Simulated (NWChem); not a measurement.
[Cd]([CH3])[S]C (C2H6CdS), optimised at PBE0/def2-SVP with NWChem:

| Property | Result |
|---|---|
| highest occupied level (eV) | -6.20 |
| orbital gap (eV) | 5.67 |
| dipole (D) | 1.97 |

All stand in one matching conformer (torsions within 35°), which need not be the lowest. For one or both, no frequency run checked for a minimum. def2 effective core potentials on Cd; no spin-orbit coupling.

### Question
One Cd atom is replaced by Zn, giving [S]([Zn][CH3])C (C2H6SZn), optimised at the same level. How do these values move?

### Answer
```csv
quantity,new value,change
highest occupied level (eV),-6.26,-0.06
orbital gap (eV),6.25,+0.58
dipole (D),1.84,-0.13
```
